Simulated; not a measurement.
Reaction (SMILES): CCC[C@H](C)O -> CCC[C](C)O + H atom (the C-H bond at the site shown breaks; other sites are not compared here)
Geometries: B3LYP-D3(BJ)/def2-TZVP minima from the program, one conformer each, not searched for the lowest. Frequencies are from the program.

Wanted: bond dissociation energy (enthalpy at 298 K, with B3LYP-D3(BJ) rigid-rotor harmonic-oscillator terms), in kcal/mol. Cores are frozen in the correlated levels unless marked. UHF or UKS for open shells. No spin-orbit coupling. No relativistic terms. Basis-set limits of correlation are two-point, X^-3; Hartree-Fock from the larger set. The bracket is a focal-point correction in the basis named.

```json
[
 {"level": "HF/6-31G*", "program": "unnamed code", "bond dissociation energy (kcal/mol)": "70.9"},
 {"level": "BLYP/def2-TZVPD", "program": "unnamed code", "bond dissociation energy (kcal/mol)": "87.5"}
]
```

Estimate the value at RI-MP2/CBS(cc-pVTZ,cc-pVQZ)+[CCSD(T)-MP2]/cc-pVTZ as computed with an electronic-structure code.

95.5 kcal/mol
